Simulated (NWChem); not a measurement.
Molecule: C2H7FSi; SMILES F[SiH2]CC

```xyz
11

Si     0.5386    -0.7533     0.1650
F     -0.9066    -1.4711    -0.1623
C      0.4847     1.0272    -0.4332
C     -0.6248     1.8708     0.2110
H      0.7418    -0.8181     1.6544
H      1.6117    -1.5345    -0.5418
H      1.4886     1.4675    -0.2363
H      0.3781     1.0095    -1.5402
H     -1.6251     1.4360     0.0106
H     -0.5063     1.9264     1.3130
H     -0.6289     2.9107    -0.1748
```
Atoms are numbered in this order, from 1.

Results from NWChem. Geometry: optimised at PBE-D3(BJ)/def2-SVP. Level r2SCAN/def2-SVP: energy and gradient on several grids; changes count from the extra-fine grid, which is no exact limit either.

| grid | size of the energy change (μHa) | largest change of a gradient component (μHa/bohr) | time, medium = 1 (rough) |
|---|---|---|---|
| xcoarse | 10000 | 2000 | about 1 |
| coarse | 400 | 500 | about 1 |
| medium | 60 | 60 | about 1 |
| fine | 10 | 50 | about 1 |
| xfine | < 10 | < 30 | 3 |
